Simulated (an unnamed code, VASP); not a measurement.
**Ir (Iridium): VASP beside the unnamed code**

Aim: how closely do two programs agree when they are given the same cell, functional and k mesh?

Method: plane waves, with VASP 6.6.1 beside it; relaxation of cell and atoms at r2SCAN with rVV10, in the unnamed code.

### 1. The structure

It takes space group Fm-3m (No. 225, cubic). The conventional cell has a = 3.839 Å, b = 3.839 Å, c = 3.839 Å, α = 90.00°, β = 90.00°, γ = 90.00°. Nearest to Ir lie 12 Ir at 2.71 Å.

Coordinates:

```cif
data_structure
_symmetry_space_group_name_H-M 'Fm-3m'
_symmetry_Int_Tables_number 225
_cell_length_a 3.8394
_cell_length_b 3.8394
_cell_length_c 3.8394
_cell_angle_alpha 90.000
_cell_angle_beta 90.000
_cell_angle_gamma 90.000
_cell_volume 56.60
loop_
_atom_site_label
_atom_site_type_symbol
_atom_site_symmetry_multiplicity
_atom_site_Wyckoff_symbol
_atom_site_fract_x
_atom_site_fract_y
_atom_site_fract_z
_atom_site_occupancy
Ir1 Ir 4 a 0.00000 0.00000 0.00000 1
```

### 2. VASP: relaxation of cell and atoms, r2SCAN with rVV10

The relaxed volume is the usual yardstick between codes: its relative difference is about their pressure difference at one cell divided by the bulk modulus.

Lines of VASP's logs that name or quote its potential files are left out.

INCAR reads:

```
SYSTEM = Ir
PREC = Accurate
ENCUT = 450
EDIFF = 1E-06
NELM = 100
ISMEAR = 1
SIGMA = 0.1
LREAL = .FALSE.
ALGO = Normal
METAGGA = R2SCAN
LUSE_VDW = .TRUE.
IVDW_NL = 2
BPARAM = 11.95
CPARAM = 0.0093
LASPH = .TRUE.
NBANDS = 10
LORBIT = 11
LWAVE = .FALSE.
LCHARG = .FALSE.
KPAR = 2
IBRION = 2
NSW = 50
ISIF = 3
EDIFFG = -0.01
```

POSCAR reads:

```
Ir
1.0
    0.0000000000      1.9197000000      1.9197000000
    1.9197000000      0.0000000000      1.9197000000
    1.9197000000      1.9197000000      0.0000000000
Ir
1
Direct
    0.0000000000      0.0000000000      0.0000000000
```

KPOINTS reads:

```
Automatic mesh
0
Gamma
12 12 12
0 0 0
```

Potentials, in the order of the species: Ir (PBE family, release 64).

Command:

```
$ mpirun -np 2 vasp_std
```

Numbers of over 12 decimals in the logs are rounded to 6 here.

What it wrote:

```text
[banner, memory and clock lines left out]
running    2 mpi-ranks, on    1 nodes
 distrk:  each k-point on    1 cores,    2 groups
 distr:  one band on    1 cores,    1 groups

 POSCAR found type information on POSCAR Ir
 POSCAR found :  1 types and       1 ions
|                                                                             |
|               ----> ADVICE to this user running VASP <----                  |
|                                                                             |
|     You have switched on vdW-DFT.                                           |
|     This routine was written and supplied by Jiri Klimes. We recommend      |
|     that you carefully read and cite the following publications:            |
|       J. Klimes, D.R. Bowler, A. Michelides                                 |
|          J. Phys.: Cond Matt. 22 022201 (2010)                              |
|       J. Klimes, D.R. Bowler, A. Michelides                                 |
|          Phys. Rev. B. 83, 195131 (2011)                                    |
|     and references therein.                                                 |
|                                                                             |

|                                                                             |
|               ----> ADVICE to this user running VASP <----                  |
|                                                                             |
|     You enforced a specific xc type in the INCAR file but a different       |
|     [... a line on the potential file left out ...]
|     I HOPE YOU KNOW WHAT YOU ARE DOING!                                     |
|                                                                             |

 LDA part: xc-table for (None), standard interpolation
 POSCAR, INCAR and KPOINTS ok, starting setup
 FFT: planning ... GRIDC
 FFT: planning ... GRID_SOFT
 FFT: planning ... GRID
 WAVECAR not read
 entering main loop
       N       E                     dE             d eps       ncg     rms          rms(c)
Total rVV10 correction in eV:      0.1473454    12.2708602
Total rVV10 correction in eV:      0.1473454    12.2708602
DAV:   1    -0.145630278652E+01   -0.14563E+01   -0.41171E+03  1480   0.753E+02
DAV:   2    -0.537964757698E+02   -0.52340E+02   -0.49568E+02  1484   0.189E+02
DAV:   3    -0.546016915150E+02   -0.80522E+00   -0.80454E+00  1712   0.286E+01
DAV:   4    -0.546091792490E+02   -0.74877E-02   -0.74868E-02  1656   0.253E+00
DAV:   5    -0.546093281664E+02   -0.14892E-03   -0.14892E-03  1734   0.320E-01    0.159E+01
Total rVV10 correction in eV:      0.1321153    12.2708602
Total rVV10 correction in eV:      0.1321153    12.2708602
DAV:   6    -0.522844149082E+02    0.23249E+01   -0.16326E+00  1628   0.160E+01    0.579E+00
Total rVV10 correction in eV:      0.1262402    12.2708602
Total rVV10 correction in eV:      0.1262402    12.2708602
DAV:   7    -0.522639249513E+02    0.20490E-01   -0.63663E-02  1630   0.302E+00    0.239E+00
Total rVV10 correction in eV:      0.1219633    12.2708602
Total rVV10 correction in eV:      0.1219633    12.2708602
DAV:   8    -0.522611240859E+02    0.28009E-02   -0.18757E-02  1534   0.157E+00    0.115E+00
Total rVV10 correction in eV:      0.1234995    12.2708602
Total rVV10 correction in eV:      0.1234995    12.2708602
DAV:   9    -0.522585241820E+02    0.25999E-02   -0.56866E-03  1628   0.929E-01    0.140E-01
Total rVV10 correction in eV:      0.1236201    12.2708602
Total rVV10 correction in eV:      0.1236201    12.2708602
DAV:  10    -0.522585263447E+02   -0.21627E-05   -0.46437E-05  1568   0.668E-02    0.484E-02
Total rVV10 correction in eV:      0.1236615    12.2708602
Total rVV10 correction in eV:      0.1236615    12.2708602
DAV:  11    -0.522585253678E+02    0.97688E-06   -0.83091E-06  1622   0.244E-02
Total rVV10 correction in eV:      0.1236897    12.2708602
Total rVV10 correction in eV:      0.1236897    12.2708602
Total rVV10 correction in eV:      0.1236819    12.2708602
Total rVV10 correction in eV:      0.1236819    12.2708602
   1 F= -.52258525E+02 E0= -.52258818E+02  d E =-.522585E+02
 curvature:   0.00 expect dE= 0.000E+00 dE for cont linesearch  0.000E+00
 trial: gam= 0.00000 g(F)=  0.000E+00 g(S)=  0.322E-02 ort = 0.000E+00 (trialstep = 0.100E+01)
 search vector abs. value=  0.322E-02
 bond charge predicted
       N       E                     dE             d eps       ncg     rms          rms(c)
Total rVV10 correction in eV:      0.1242802    12.2708602
Total rVV10 correction in eV:      0.1242802    12.2708602
DAV:   1    -0.522732236236E+02   -0.14697E-01   -0.73774E-01  1578   0.123E+01    0.120E+00
Total rVV10 correction in eV:      0.1263639    12.2708602
Total rVV10 correction in eV:      0.1263639    12.2708602
DAV:   2    -0.522555116087E+02    0.17712E-01   -0.47880E-02  1578   0.252E+00    0.466E-01
Total rVV10 correction in eV:      0.1271979    12.2708602
Total rVV10 correction in eV:      0.1271979    12.2708602
DAV:   3    -0.522537336100E+02    0.17780E-02   -0.67733E-03  1708   0.906E-01    0.197E-01
Total rVV10 correction in eV:      0.1272385    12.2708602
Total rVV10 correction in eV:      0.1272385    12.2708602
DAV:   4    -0.522537105140E+02    0.23096E-04   -0.38472E-04  2136   0.113E-01    0.208E-02
Total rVV10 correction in eV:      0.1271623    12.2708602
Total rVV10 correction in eV:      0.1271623    12.2708602
DAV:   5    -0.522537054393E+02    0.50747E-05   -0.40239E-05  1710   0.743E-02    0.837E-03
Total rVV10 correction in eV:      0.1271493    12.2708602
Total rVV10 correction in eV:      0.1271493    12.2708602
DAV:   6    -0.522537088774E+02   -0.34381E-05   -0.18189E-06  1410   0.120E-02    0.150E-03
Total rVV10 correction in eV:      0.1271526    12.2708602
Total rVV10 correction in eV:      0.1271526    12.2708602
DAV:   7    -0.522537085919E+02    0.28552E-06   -0.33791E-08   752   0.174E-03
Total rVV10 correction in eV:      0.1271549    12.2708602
Total rVV10 correction in eV:      0.1271549    12.2708602
Total rVV10 correction in eV:      0.1271540    12.2708602
Total rVV10 correction in eV:      0.1271540    12.2708602
   2 F= -.52253709E+02 E0= -.52253999E+02  d E =0.481678E-02
 trial-energy change:    0.004817  1 .order    0.004640   -0.003216    0.012496
 step:   0.1941(harm=  0.2047)  dis= 0.00000  next Energy=   -52.258836 (dE=-0.311E-03)
 bond charge predicted
       N       E                     dE             d eps       ncg     rms          rms(c)
Total rVV10 correction in eV:      0.1266695    12.2708602
Total rVV10 correction in eV:      0.1266695    12.2708602
DAV:   1    -0.522717983850E+02   -0.18090E-01   -0.47897E-01  1576   0.991E+00    0.105E+00
Total rVV10 correction in eV:      0.1249338    12.2708602
Total rVV10 correction in eV:      0.1249338    12.2708602
DAV:   2    -0.522598364419E+02    0.11962E-01   -0.29833E-02  1584   0.203E+00    0.345E-01
Total rVV10 correction in eV:      0.1243144    12.2708602
Total rVV10 correction in eV:      0.1243144    12.2708602
DAV:   3    -0.522588091959E+02    0.10272E-02   -0.38789E-03  1750   0.688E-01    0.137E-01
Total rVV10 correction in eV:      0.1242689    12.2708602
Total rVV10 correction in eV:      0.1242689    12.2708602
DAV:   4    -0.522588276910E+02   -0.18495E-04   -0.29682E-04  2158   0.103E-01    0.219E-02
Total rVV10 correction in eV:      0.1243451    12.2708602
Total rVV10 correction in eV:      0.1243451    12.2708602
DAV:   5    -0.522588167193E+02    0.10972E-04   -0.41576E-05  1672   0.775E-02    0.718E-03
Total rVV10 correction in eV:      0.1243580    12.2708602
Total rVV10 correction in eV:      0.1243580    12.2708602
DAV:   6    -0.522588158734E+02    0.84589E-06   -0.99678E-07  1270   0.864E-03
Total rVV10 correction in eV:      0.1243512    12.2708602
Total rVV10 correction in eV:      0.1243512    12.2708602
Total rVV10 correction in eV:      0.1243537    12.2708602
Total rVV10 correction in eV:      0.1243537    12.2708602
   3 F= -.52258816E+02 E0= -.52259109E+02  d E =-.290506E-03
 curvature:  -0.10 expect dE=-0.162E-07 dE for cont linesearch -0.162E-07
 trial: gam= 0.00000 g(F)=  0.642E-65 g(S)=  0.158E-06 ort =-0.225E-04 (trialstep = 0.839E+00)
 search vector abs. value=  0.158E-06
 reached required accuracy - stopping structural energy minimisation
```

Hardware: 2 MPI ranks of Intel Xeon 6975P-C (Granite Rapids), shared host.

From OUTCAR (step 2):

```text
ion  position               nearest neighbor table
   1  0.000  0.000  0.000-

  LATTYP: Found a face centered cubic cell.
 ALAT       =     3.8394000000

 Subroutine GETGRP returns: Found 48 space group operations
 (whereof 48 operations were pure point group operations)

The static configuration has the point symmetry O_h .

 Found     72 irreducible k-points:

   k-points           NKPTS =     72   k-points in BZ     NKDIM =     72   number of bands    NBANDS=     10

   dimension x,y,z NGX =    20 NGY =   20 NGZ =   20
   dimension x,y,z NGXF=    40 NGYF=   40 NGZF=   40

   ENCUT  =  450.0 eV  33.07 Ry    5.75 a.u.   4.70  4.70  4.70*2*pi/ulx,y,z

   NELECT =       9.0000    total number of electrons

 k-points in reciprocal lattice and weights: Automatic mesh
   0.00000000  0.00000000  0.00000000       0.001
   0.08333333  0.00000000  0.00000000       0.005
   0.16666667  0.00000000  0.00000000       0.005
   0.25000000  0.00000000  0.00000000       0.005
   0.33333333  0.00000000  0.00000000       0.005
   0.41666667  0.00000000  0.00000000       0.005
   0.50000000  0.00000000  0.00000000       0.002
   0.08333333  0.08333333  0.00000000       0.003
   0.16666667  0.08333333  0.00000000       0.014
[...]
-0.33333333  0.50000000  0.16666667       0.007
  -0.25000000  0.50000000  0.25000000       0.003

 average (electrostatic) potential at core
       1 -53.8696

 E-fermi :  10.1634

 k-point     1 :       0.0000    0.0000    0.0000
  band No.  band energies     occupation
    ...
      2       6.1213      2.00000
      3       6.1213      2.00000
      4       6.1213      2.00000
      5       8.8211      2.00000
      6       8.8211      2.00000
      7      25.1972      0.00000
      8      31.0260      0.00000
      9      31.0260      0.00000
     10      31.0260      0.00000

 k-point     2 :       0.0833    0.0000    0.0000
  band No.  band energies     occupation
    ...
      2       5.9551      2.00000
      3       6.2560      2.00000
      4       6.2560      2.00000
      5       8.7392      2.00000
      6       8.7392      2.00000
      7      25.7338      0.00000
      8      29.5707      0.00000
      9      31.5405      0.00000
     10      31.5405      0.00000

 k-point     3 :       0.1667    0.0000    0.0000
  band No.  band energies     occupation
    ...
      2       5.6199      2.00000
      3       6.5247      2.00000
      4       6.5247      2.00000
      5       8.6679      2.00000
      6       8.6679      2.00000
      7      26.8991      0.00000
      8      27.2628      0.00000
      9      32.9716      0.00000
     10      32.9716      0.00000

  Total       -0.0010448     -0.0010448     -0.0010448      0.0000000     -0.0000000      0.0000000
  in kB       -0.1178193     -0.1178193     -0.1178193      0.0000000     -0.0000000      0.0000000
  external PRESSURE =      -0.1178193 kB  Pullay stress =       0.0000000 kB

  energy-cutoff  :      450.00
  volume of cell :       14.21
      direct lattice vectors                 reciprocal lattice vectors
     0.000000000  1.922380052  1.922380052    -0.260094251  0.260094251  0.260094251
     1.922380052 -0.000000000  1.922380052     0.260094251 -0.260094251  0.260094251
     1.922380052  1.922380052 -0.000000000     0.260094251  0.260094251 -0.260094251

 POSITION                                       TOTAL-FORCE (eV/Angst)
 -----------------------------------------------------------------------------------
      0.00000      0.00000      0.00000         0.000000      0.000000     -0.000000
 -----------------------------------------------------------------------------------
    total drift:                                0.000000      0.000000      0.000000

  FREE ENERGIE OF THE ION-ELECTRON SYSTEM (eV)
  ---------------------------------------------------
  free  energy   TOTEN  =       -52.2588158734 eV

  energy  without entropy=      -52.2596953348  energy(sigma->0) =      -52.25910903

 reached required accuracy - stopping structural energy minimisation

 total charge
# of ion       s       p       d       tot
------------------------------------------
    1        0.675   0.740   6.960   8.375

[... 3 further parts left out ...]
```

CONTCAR:

```
Ir
   1.00000000000000
     0.0000000000000000    1.9223800522647974    1.9223800522647974
     1.9223800522647974   -0.0000000000000000    1.9223800522647974
     1.9223800522647974    1.9223800522647974   -0.0000000000000000
  Ir
     1
Direct
     0.0000000000000000    0.0000000000000000    0.0000000000000000
```

[end of part 1 of 2]

[Lines on the potential files, build, host, timing and source positions are cut from VASP's logs without a mark.]

[Logs are printed without paths, hosts, clocks, repeated set-up lines and the standing remarks that a program may print on its own settings, such as how far it seeks lower states.]

[Hosts, paths, dates, database ids (printed as entryN), source tags and the programs' standing remarks are cut or masked in the printed files.]
